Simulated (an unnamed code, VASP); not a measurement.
# AlSiCN (AlN/SiC (10-10)): VASP beside the unnamed code

Aim: how closely do two programs agree when they are given the same cell, functional and k mesh? The structure shown is the end of the VASP relaxation below.

Program: the unnamed code. Level of theory: plane waves, with VASP 6.6.1 beside it; single point at LDA. Results are calculated unless marked as measured.

## 1. The starting structure

The cell holds 32 atoms: 8 Al, 8 N, 8 C and 8 Si. Its edges and angles: a = 3.092 Å, b = 4.949 Å, c = 21.318 Å, α = 90.0°, β = 90.0°, γ = 90.0°. It derives from AlN and SiC. As first built, before any earlier steps moved the atoms (in the runner's words): superlattice of 16 atoms of AlN and 16 of SiC on the AlN lattice. The structure's axis is c.

Coordinates:

```cif
data_structure
_symmetry_space_group_name_H-M 'P 1'
_symmetry_Int_Tables_number 1
_cell_length_a 3.0916
_cell_length_b 4.9492
_cell_length_c 21.3175
_cell_angle_alpha 90.000
_cell_angle_beta 90.000
_cell_angle_gamma 90.000
_cell_volume 326.18
loop_
_atom_site_label
_atom_site_type_symbol
_atom_site_fract_x
_atom_site_fract_y
_atom_site_fract_z
_atom_site_occupancy
Al1 Al 0.00000 0.99796 0.00002 1
Al2 Al 0.00000 0.51102 0.08378 1
Al3 Al 0.50000 0.00725 0.12605 1
Al4 Al 0.50000 0.50691 0.20891 1
Al5 Al 0.00000 0.00691 0.25161 1
Al6 Al 0.00000 0.50725 0.33447 1
Al7 Al 0.50000 0.01102 0.37674 1
Al8 Al 0.50000 0.49796 0.46050 1
N9 N 0.00000 0.38964 0.99811 1
N10 N 0.00000 0.89014 0.08527 1
N11 N 0.50000 0.38959 0.12464 1
N12 N 0.50000 0.88878 0.21001 1
N13 N 0.00000 0.38878 0.25051 1
N14 N 0.00000 0.88959 0.33588 1
N15 N 0.50000 0.39014 0.37525 1
N16 N 0.50000 0.88964 0.46241 1
C17 C 0.00000 0.36852 0.50383 1
C18 C 0.00000 0.86847 0.58419 1
C19 C 0.50000 0.37026 0.62735 1
C20 C 0.50000 0.86929 0.70905 1
C21 C 0.00000 0.36929 0.75148 1
C22 C 0.00000 0.87026 0.83318 1
C23 C 0.50000 0.36847 0.87633 1
C24 C 0.50000 0.86852 0.95669 1
Si25 Si 0.00000 0.00567 0.50343 1
Si26 Si 0.00000 0.48866 0.58497 1
Si27 Si 0.50000 0.99272 0.62624 1
Si28 Si 0.50000 0.49110 0.70998 1
Si29 Si 0.00000 0.99110 0.75054 1
Si30 Si 0.00000 0.49272 0.83429 1
Si31 Si 0.50000 0.98866 0.87556 1
Si32 Si 0.50000 0.50567 0.95709 1
```

## 2. VASP: relaxation, LDA

This run makes the geometry at which the two programs are then compared.

Lines of VASP's logs that name or quote its potential files are left out.

Input file INCAR:

```
SYSTEM = AlSiCN
PREC = Normal
ENCUT = 520
EDIFF = 1E-05
NELM = 120
ISMEAR = 0
SIGMA = 0.05
LREAL = Auto
ALGO = Fast
GGA = CA
NBANDS = 88
LASPH = .TRUE.
LORBIT = 11
LWAVE = .FALSE.
LCHARG = .FALSE.
KPAR = 4
NCORE = 2
IBRION = 2
NSW = 60
ISIF = 2
EDIFFG = -0.03
POTIM = 0.4
MAXMIX = 40
ISYM = 2
```

Input file POSCAR:

```
AlSiCN
1.0
    3.0916241270      0.0000000000      0.0000000000
    0.0000000000      4.9492496470      0.0000000000
    0.0000000000      0.0000000000     21.3175195870
Al N C Si
8 8 8 8
Direct
    0.0000000000      0.0000708380      0.9999999900
    0.0000000000      0.5000708380      0.0837314370
    0.5000000000      0.0000708380      0.1255971320
    0.5000000000      0.5000708380      0.2093285790
    0.0000000000      0.0000708380      0.2511942730
    0.0000000000      0.5000708380      0.3349257200
    0.5000000000      0.0000708380      0.3767914150
    0.5000000000      0.5000708380      0.4605228620
    0.0000000000      0.3819291620      0.9999998120
    0.0000000000      0.8819291620      0.0837316160
    0.5000000000      0.3819291620      0.1255969530
    0.5000000000      0.8819291620      0.2093287570
    0.0000000000      0.3819291620      0.2511940950
    0.0000000000      0.8819291620      0.3349258990
    0.5000000000      0.3819291620      0.3767912360
    0.5000000000      0.8819291620      0.4605230400
    0.0000000000      0.3775297220      0.5024210140
    0.0000000000      0.8775297220      0.5856903260
    0.5000000000      0.3775297220      0.6265582470
    0.5000000000      0.8775297220      0.7098275590
    0.0000000000      0.3775297220      0.7506954810
    0.0000000000      0.8775297220      0.8339647930
    0.5000000000      0.3775297220      0.8748327140
    0.5000000000      0.8775297220      0.9581020270
    0.0000000000      0.9994702780      0.5026500760
    0.0000000000      0.4994702780      0.5854612630
    0.5000000000      0.9994702780      0.6267873100
    0.5000000000      0.4994702780      0.7095984970
    0.0000000000      0.9994702780      0.7509245440
    0.0000000000      0.4994702780      0.8337357300
    0.5000000000      0.9994702780      0.8750617770
    0.5000000000      0.4994702780      0.9578729640
```

Input file KPOINTS:

```
Automatic mesh
0
Gamma
7 5 1
0 0 0
```

The projector-augmented-wave data sets are Al, N, C and Si (LDA family, release 64).

Run with:

```console
$ mpirun -np 8 vasp_std
```

Numbers of over 12 decimals in the logs are rounded to 6 here.

Output:

```text
[banner, memory and clock lines left out]
running    8 mpi-ranks, on    1 nodes
[...]
LDA part: xc-table for (Slater(with rela. corr.)+CA(PZ))
 , standard interpolation
 POSCAR, INCAR and KPOINTS ok, starting setup
[...]
entering main loop
       N       E                     dE             d eps       ncg     rms          rms(c)
DAV:   1     0.437134918330E+03    0.43713E+03   -0.59144E+04  2112   0.131E+03
DAV:   2    -0.253846902522E+03   -0.69098E+03   -0.65898E+03  2664   0.248E+02
DAV:   3    -0.299865279902E+03   -0.46018E+02   -0.45664E+02  2600   0.645E+01
DAV:   4    -0.300606817323E+03   -0.74154E+00   -0.73913E+00  2576   0.903E+00
[...]
RMM:  13    -0.262335010334E+03   -0.51891E-04   -0.89807E-04  2173   0.778E-02    0.288E-02
RMM:  14    -0.262335024470E+03   -0.14136E-04   -0.14794E-04  2116   0.355E-02    0.171E-02
RMM:  15    -0.262335024214E+03    0.25613E-06   -0.40242E-05  1548   0.170E-02
   1 F= -.26233502E+03 E0= -.26233502E+03  d E =-.262335E+03
[... from here on, the cycles between the ionic steps are left out ...]
   2 F= -.26256935E+03 E0= -.26256935E+03  d E =-.234322E+00
   3 F= -.26260348E+03 E0= -.26260348E+03  d E =-.268457E+00
  13 F= -.26264815E+03 E0= -.26264815E+03  d E =-.192186E-02
  14 F= -.26264934E+03 E0= -.26264934E+03  d E =-.118887E-02
  15 F= -.26265056E+03 E0= -.26265056E+03  d E =-.240640E-02
  16 F= -.26265204E+03 E0= -.26265204E+03  d E =-.147852E-02
  17 F= -.26265423E+03 E0= -.26265423E+03  d E =-.366603E-02
  18 F= -.26265578E+03 E0= -.26265578E+03  d E =-.154822E-02
  19 F= -.26265620E+03 E0= -.26265620E+03  d E =-.197574E-02
  20 F= -.26265620E+03 E0= -.26265620E+03  d E =-.197447E-02
  21 F= -.26265636E+03 E0= -.26265636E+03  d E =-.213015E-02
  22 F= -.26265634E+03 E0= -.26265634E+03  d E =-.211119E-02
  23 F= -.26265636E+03 E0= -.26265636E+03  d E =-.213398E-02
  24 F= -.26265701E+03 E0= -.26265701E+03  d E =-.650701E-03
  25 F= -.26265711E+03 E0= -.26265711E+03  d E =-.750127E-03
  26 F= -.26265741E+03 E0= -.26265741E+03  d E =-.298090E-03
 trial-energy change:   -0.000298  1 .order   -0.000284   -0.000375   -0.000194
 step:   1.7475(harm=  1.7475)  dis= 0.00341  next Energy=  -262.657499 (dE=-0.388E-03)
 reached required accuracy - stopping structural energy minimisation
```

OUTCAR, selected parts (step 2):

```text
  Total       -4.1549311      8.6528294     -0.7129047      0.0000000      0.0000000      0.0000000
  in kB      -20.4085283     42.5016711     -3.5017033      0.0000000      0.0000000      0.0000000
  external PRESSURE =       6.1971465 kB  Pullay stress =       0.0000000 kB

 POSITION                                       TOTAL-FORCE (eV/Angst)
 -----------------------------------------------------------------------------------
      0.00000      4.93918      0.00038         0.000000     -0.009868      0.008977
      0.00000      2.52915      1.78606         0.000000     -0.009390      0.004944
      1.54581      0.03588      2.68708         0.000000     -0.003677      0.008078
      1.54581      2.50881      4.45341         0.000000      0.016085     -0.004176
      0.00000      0.03418      5.36379         0.000000      0.016085      0.004176
      0.00000      2.51050      7.13013         0.000000     -0.003677     -0.008078
      1.54581      0.05453      8.03115         0.000000     -0.009390     -0.004944
      1.54581      2.46455      9.81682         0.000000     -0.009868     -0.008977
      0.00000      1.92842     21.27726         0.000000     -0.000371      0.010816
      0.00000      4.40550      1.81776         0.000000     -0.001492     -0.006694
      1.54581      1.92820      2.65702         0.000000     -0.003908     -0.011528
      1.54581      4.39879      4.47698         0.000000      0.022741     -0.003774
      0.00000      1.92416      5.34023         0.000000      0.022741      0.003774
      0.00000      4.40282      7.16019         0.000000     -0.003908      0.011528
[...]
-----------------------------------------------------------------------------------
    total drift:                               -0.000000     -0.016743     -0.005062

  FREE ENERGIE OF THE ION-ELECTRON SYSTEM (eV)
  ---------------------------------------------------
  free  energy   TOTEN  =      -262.6574093196 eV

  energy  without entropy=     -262.6574093196  energy(sigma->0) =     -262.65740932

 reached required accuracy - stopping structural energy minimisation

[... 3 further parts left out ...]
[key lines of the parts left out:]
E-fermi :   8.5231
```

## 3. The unnamed code: single point, LDA

The unnamed code runs on its default PAW (the set named soft_2) files.

The same cell, functional (in two slightly different forms), mesh and smearing now go to the unnamed code, which takes its cutoff from its data sets.

Input file input.yaml:

```yaml
crystal:
  lattice:
    - [3.09162413, 0.0, 0.0]
    - [0.0, 4.94924965, 0.0]
    - [0.0, 0.0, 21.31751959]
  atoms:
    - { symbol: Al, position: [0.0, 0.9979649, 1.793e-05] }
    - { symbol: Al, position: [0.0, 0.51101696, 0.08378351] }
    - { symbol: Al, position: [0.5, 0.00724915, 0.12605028] }
    - { symbol: Al, position: [0.5, 0.50690709, 0.20890852] }
    - { symbol: Al, position: [0.0, 0.00690709, 0.25161433] }
    - { symbol: Al, position: [0.0, 0.50724915, 0.33447257] }
    - { symbol: Al, position: [0.5, 0.01101696, 0.37673934] }
    - { symbol: Al, position: [0.5, 0.4979649, 0.46050492] }
    - { symbol: "N", position: [0.0, 0.38963951, 0.99811142] }
    - { symbol: "N", position: [0.0, 0.89013544, 0.08527088] }
    - { symbol: "N", position: [0.5, 0.3895936, 0.12463998] }
    - { symbol: "N", position: [0.5, 0.88877912, 0.21001393] }
    - { symbol: "N", position: [0.0, 0.38877912, 0.25050892] }
    - { symbol: "N", position: [0.0, 0.8895936, 0.33588287] }
    - { symbol: "N", position: [0.5, 0.39013544, 0.37525198] }
    - { symbol: "N", position: [0.5, 0.88963951, 0.46241143] }
    - { symbol: C, position: [0.0, 0.36852312, 0.50383264] }
    - { symbol: C, position: [0.0, 0.86847304, 0.58418844] }
    - { symbol: C, position: [0.5, 0.37026274, 0.62734722] }
    - { symbol: C, position: [0.5, 0.86929456, 0.70904506] }
    - { symbol: C, position: [0.0, 0.36929456, 0.75147798] }
    - { symbol: C, position: [0.0, 0.87026274, 0.83317582] }
    - { symbol: C, position: [0.5, 0.36847304, 0.8763346] }
    - { symbol: C, position: [0.5, 0.86852312, 0.9566904] }
    - { symbol: Si, position: [0.0, 0.00567351, 0.50343385] }
    - { symbol: Si, position: [0.0, 0.4886598, 0.58496506] }
    - { symbol: Si, position: [0.5, 0.99272299, 0.62623658] }
    - { symbol: Si, position: [0.5, 0.49110446, 0.70997877] }
    - { symbol: Si, position: [0.0, 0.99110446, 0.75054427] }
    - { symbol: Si, position: [0.0, 0.49272299, 0.83428646] }
    - { symbol: Si, position: [0.5, 0.9886598, 0.87555798] }
    - { symbol: Si, position: [0.5, 0.50567351, 0.95708919] }
hamiltonian:
  xc: lda
  pseudopotentials: { kind: paw }
kpoints:
  mp_grid: { grid: [7, 5, 1] }
scf:
  occupations: { method: gaussian, width: 0.05 }
  n_extra_bands: 12
output:
  forces: true
  eigenvalues: true
```

Run with:

```console
$ dft run input.yaml --threads 8 --pin off --max-ram 18432MiB --backend cpu --events-out ev --progress --plain --runs-dir out
```

Output:

```text
Warning: the atoms were moved onto the symmetric positions of the space group found under crystal.symmetry.tolerance 1.0e-5 (fractional; no operation is sought that the atoms, as they stand in a round, miss by more than twice it, and no atom is moved by as much as it), and the run uses the moved positions. Before a round's move an operation carried an atom to 2.04e-6 Å from where it should land, the largest such dist [...]
scf.n_extra_bands = 12 over 64 filled bands (N_el = 128.0): the run solves 76 bands
Engine: dft, aarch64-unknown-linux-gnu
Pseudopotentials: kind: paw
Pseudopotential: Al, paw, valence charge 3, recommended cutoff 420 eV (normal), Al.paw
Pseudopotential: N, paw, valence charge 5, recommended cutoff 420 eV (normal), N.paw
Pseudopotential: C, paw, valence charge 4, recommended cutoff 420 eV (normal), C.paw
Pseudopotential: Si, paw, valence charge 4, recommended cutoff 420 eV (normal), Si.paw
Functional definition: SPW92
  exchange = slater_x
  correlation = pw_c
Crystal: 32 atoms, lattice volume = 326.184 Å³
Basis set: ecut = 420 eV, 6373 PW (Γ)
Bands: 76, of which v1, the nominal top of the filled ones, is band 64 counted from 1 (63 counted from 0)
Symmetry: 4 space group operations
Space group: Pmn21 (ITA 31), of the structure as read, at distance tolerance 6.9e-5 Å
k-points: 12 of 35 (time reversal used)
Non-local potential: Al, projectors of the file, l = 0: 2, l = 1: 2, l = 2: 1
Non-local potential: N, projectors of the file, l = 0: 2, l = 1: 2, l = 2: 1
Non-local potential: C, projectors of the file, l = 0: 2, l = 1: 2, l = 2: 1
Non-local potential: Si, projectors of the file, l = 0: 2, l = 1: 2, l = 2: 2
PAW form: soft (Blöchl's): semilocal exchange-correlation on the pseudo side does not see the compensation charge
PAW frozen core: Al, regenerated for the run's functional, and the local potential with it (the file was generated under x = pbe(κ = 0.804, μ = 0.219515), c = pbe(β = 0.066725))
PAW frozen core: N, regenerated for the run's functional, and the local potential with it (the file was generated under x = pbe(κ = 0.804, μ = 0.219515), c = pbe(β = 0.066725))
PAW frozen core: C, regenerated for the run's functional, and the local potential with it (the file was generated under x = pbe(κ = 0.804, μ = 0.219515), c = pbe(β = 0.066725))
PAW frozen core: Si, regenerated for the run's functional, and the local potential with it (the file was generated under x = pbe(κ = 0.804, μ = 0.219515), c = pbe(β = 0.066725))
PAW one-centre angular grid: Al, 110 points (default); XC on 64 Gauss nodes
PAW one-centre angular grid: N, 110 points (default); XC on 64 Gauss nodes
PAW one-centre angular grid: C, 110 points (default); XC on 64 Gauss nodes
PAW one-centre angular grid: Si, 110 points (default); XC on 64 Gauss nodes
Initial density: superposition of atomic densities (neutral atoms: chi_scale 0, normalization atom), corrected by the library's trained network
Initial wavefunctions: pseudopotential atomic-orbital guess
Functional: x = slater, c = lda
SCF iter   1: F=—  HF=-13934.758295 eV  |F-HF|=—  |Δ(HF+E_count)|=         —  Δρ=8.77e-3  dr2=4.64e-1  ethr=1.77e-3  ⟨swp⟩=7.6  Hψ=4565  notcnv=0  defer=4
preconditioner: auto → Resta (q_TF=auto, 2.334 Å⁻¹)  ε∞=5.7  [insulator: Δε(μ)=2.276 eV  Ē_g=10.706 eV  σ=0.050 eV  W_gap=1.00  n_scr=54 (ndim 8)  ℏωp=23.3 eV  f_vac=0.000  D(μ)=0.00/eV (n_scr^D=0)  ε∞_Penn≈5.7]
SCF iter   2: F=—  HF=-13934.655313 eV  |F-HF|=—  |Δ(HF+E_count)|=   1.03e-1  Δρ=3.50e-3  dr2=6.28e-2  ethr=3.62e-4  ⟨swp⟩=2.9  Hψ=1660  notcnv=0  defer=69
SCF iter   3: F=—  HF=-13934.640686 eV  |F-HF|=—  |Δ(HF+E_count)|=   1.46e-2  Δρ=1.43e-3  dr2=1.17e-2  ethr=4.91e-5  ⟨swp⟩=2.2  Hψ=1196  notcnv=0  defer=69
SCF iter   4: F=—  HF=-13934.637339 eV  |F-HF|=—  |Δ(HF+E_count)|=   3.35e-3  Δρ=4.00e-4  dr2=6.31e-4  ethr=9.12e-6  ⟨swp⟩=2.2  Hψ=1322  notcnv=0  defer=69
SCF iter   5: F=—  HF=-13934.637181 eV  |F-HF|=—  |Δ(HF+E_count)|=   1.58e-4  Δρ=1.83e-4  dr2=1.08e-4  ethr=4.93e-7  ⟨swp⟩=2.4  Hψ=1820  notcnv=0  defer=60
SCF iter   6: F=—  HF=-13934.637151 eV  |F-HF|=—  |Δ(HF+E_count)|=   2.99e-5  Δρ=4.98e-5  dr2=8.91e-6  ethr=8.47e-8  ⟨swp⟩=2.0  Hψ=1609  notcnv=0  defer=60
SCF iter   7: F=—  HF=-13934.637327 eV  |F-HF|=—  |Δ(HF+E_count)|=   1.76e-4  Δρ=1.45e-5  dr2=6.20e-7  ethr=6.96e-9  ⟨swp⟩=2.0  Hψ=1599  notcnv=0  defer=60
SCF iter   8: F=-13934.637327 eV  HF=-13934.637327 eV  |F-HF|=2.04e-8  |Δ(HF+E_count)|=   1.32e-7  Δρ=3.46e-6  dr2=4.01e-8  ethr=7.81e-11  ⟨swp⟩=13.8  Hψ=4579  notcnv=0
SCF 1 converged in 8 iterations: F = -13934.637327 eV  dr2 = 4.01e-8
  greatest PAW one-centre occupation: 0.783 electrons in one spin orbital (limit 2), on the N atom at site 14 (counted from 0), in its partial waves of l = 0
SCF converged after 8 iterations
Free energy (F): -13934.637327 eV
Harris-Foulkes:  -13934.637327 eV  (|F-HF|=2.04e-8)
Internal energy: -13934.637327 eV  (E = F + TS)
E sigma→0 (E₀):  -13934.637327 eV
Fermi energy:    10.516055 eV
--- Per-component energies (eV) ---
  E_band       = 343.638435
  E_kinetic    = 2372.953745
  E_local      = -2651.171436  (includes V_loc(G=0)·N_el)
  E_nonlocal   = 893.954503
  E_hartree    = 876.184892
  E_xc         = -1647.205586
  E_vxc        = -1741.737694  (∫ρ·V_xc dr)
  E_paw        = -9121.259219  (= ΣΔE_a)
  E_vpaw       = -282.729292  (= ΣTr[D̂ρ^β])
  E_aug_tail   = 0.000847  (compensation charges beyond the density's cutoff)
  E_ewald      = -4660.358465
  E_core_change = 2.263390  (= ΣΔE_core)
  E_smearing   = -0.000000  (= −TS)
  E_closure    = 0.000000  (closes the sum)
  Σ components = -13934.637327   (vs F -13934.637327, Δ=0.00e0)
--- Forces (eV/Å), atoms counted from 1 ---
  atom   1  Al     0.00000000    -0.01703833     0.00230077
  atom   2  Al     0.00000000    -0.00858491     0.02050140
  atom   3  Al    -0.00000000    -0.00029913     0.00264075
  atom   4  Al     0.00000000     0.02353781    -0.00067602
  atom   5  Al     0.00000000     0.02353781     0.00067602
  atom   6  Al    -0.00000000    -0.00029913    -0.00264075
  atom   7  Al     0.00000000    -0.00858491    -0.02050140
  atom   8  Al     0.00000000    -0.01703833    -0.00230077
  atom   9  N      0.00000000     0.00384720     0.01379367
  atom  10  N     -0.00000000    -0.00913889     0.00477737
  atom  11  N      0.00000000    -0.00331633    -0.01197343
  atom  12  N     -0.00000000     0.01833758    -0.00040385
  atom  13  N     -0.00000000     0.01833758     0.00040385
  atom  14  N      0.00000000    -0.00331633     0.01197343
  atom  15  N     -0.00000000    -0.00913889    -0.00477737
  atom  16  N      0.00000000     0.00384720    -0.01379367
  atom  17  C      0.00000000    -0.00500025     0.00321474
  atom  18  C      0.00000000     0.00984523    -0.02265970
  atom  19  C      0.00000000    -0.00865293     0.01490295
  atom  20  C      0.00000000     0.01146947    -0.01346633
  atom  21  C      0.00000000     0.01146947     0.01346633
  atom  22  C      0.00000000    -0.00865293    -0.01490295
  atom  23  C      0.00000000     0.00984523     0.02265970
  atom  24  C      0.00000000    -0.00500025    -0.00321474
  atom  25  Si    -0.00000000    -0.02014608    -0.01963786
  atom  26  Si     0.00000000    -0.00143571     0.00623517
  atom  27  Si    -0.00000000     0.00034809     0.00970809
  atom  28  Si     0.00000000     0.00628315     0.01604541
  atom  29  Si     0.00000000     0.00628315    -0.01604541
  atom  30  Si    -0.00000000     0.00034809    -0.00970809
  atom  31  Si     0.00000000    -0.00143571    -0.00623517
  atom  32  Si    -0.00000000    -0.02014608     0.01963786
  max |Σ_I F_I| component: 1.12e-4 eV/Å
--- Band table (eV; the first three rows and the last of 12) ---
  k-point 0: bands = [... 60 lower, 8.9445, 9.1046, 9.2971, 9.3501, 11.7145, 11.8621, 12.3491, 12.5133, ... 8 higher]
  k-point 1: bands = [... 60 lower, 8.7234, 8.7364, 9.2331, 9.2791, 11.8490, 11.8613, 12.2256, 12.6385, ... 8 higher]
  k-point 2: bands = [... 60 lower, 8.2483, 8.3087, 9.1445, 9.1617, 11.6827, 11.8059, 12.5163, 12.6660, ... 8 higher]
  k-point 11: bands = [... 60 lower, 7.5102, 7.5349, 7.6193, 7.6272, 12.3938, 12.4543, 12.7573, 12.7688, ... 8 higher]
```

It took 9.2 s on 8 threads of Arm Neoverse N1, shared host; peak memory 1.2 GiB.

## 4. Differences

Known differences besides the potentials themselves: the two LDA forms differ slightly; the cutoff is 420 eV in the unnamed code and 520 eV in VASP (PREC = Normal, projectors in real space); VASP's log shows a relativistic correction to its local exchange, the unnamed code's none. Total energies have different zeros and are not compared.

The two programs side by side:

```
              quantity  unnamed  VASP  difference
gap on the k mesh (eV)   2.333  2.318      +0.015
```

At this near-relaxed geometry the largest component of a force difference is 16 meV/Å. A gap on the mesh is an upper bound, since the band edges may lie between its points. VASP's last cycles still show a density residual of 5e-03, so its state may not be settled.

## 5. Results

```
difference in gap on the k mesh (single point, LDA) : 0.015 eV
```

**Reading.** The difference in gap on the k mesh is 0.015 eV (single point, LDA), within the 0.08 eV picked in this series as the mark of a large difference. How closely two codes agree says nothing of how well the functional describes the real material.

[Lines on the potential files, build, host, timing and source positions are cut from VASP's logs without a mark.]

[Logs are printed without paths, hosts, clocks, repeated set-up lines and the standing remarks that a program may print on its own settings, such as how far it seeks lower states.]

[Hosts, paths, dates, database ids (printed as entryN), source tags and the programs' standing remarks are cut or masked in the printed files.]
